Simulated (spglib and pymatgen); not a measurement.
Film: SmInCo2, Pmma (No. 51), a = 5.0545 Å, b = 4.0396 Å, c = 7.1905 Å, α = β = γ = 90.00°.

Substrate: MgO, Fm-3m (No. 225), a = b = c = 4.1940 Å, α = β = γ = 90.00°; face (001).

**Question.** Find a small coincidence cell for low-index faces of SmInCo2 on MgO (001), and its misfit.

**Answer.** One answer among several that fit: lattice matching after Zur and McGill, cells up to 250 Å², about 3 % in length and 1 % in angle, strain as put on the film; geometry alone, chemistry at the interface ignored.

| film face | film meshes | substrate meshes | area (Å²) | side 1 (Å) | side 2 (Å) | angle (°) | strain 1 (%) | strain 2 (%) |
|---|---|---|---|---|---|---|---|---|
| (100) | 8 | 26 | 228.7 | 14.83 | 15.97 | 74.9 | -0.7 | -1.2 |
| (010) | 5 | 21 | 184.7 | 8.90 | 20.97 | 81.9 | +1.2 | +0.3 |
| (001) | 9 | 20 | 175.9 | 11.86 | 14.83 | 90.0 | -2.1 | -2.2 |
| (110) | none | – | – | – | – | – | – | – |

MgO: Coordinates from mp-1265 of the Materials Project (computed, not measured).

Structure: Materials Project mp-1079575, relaxed with DFT. Worked out with spglib and pymatgen to 0.01 Å.
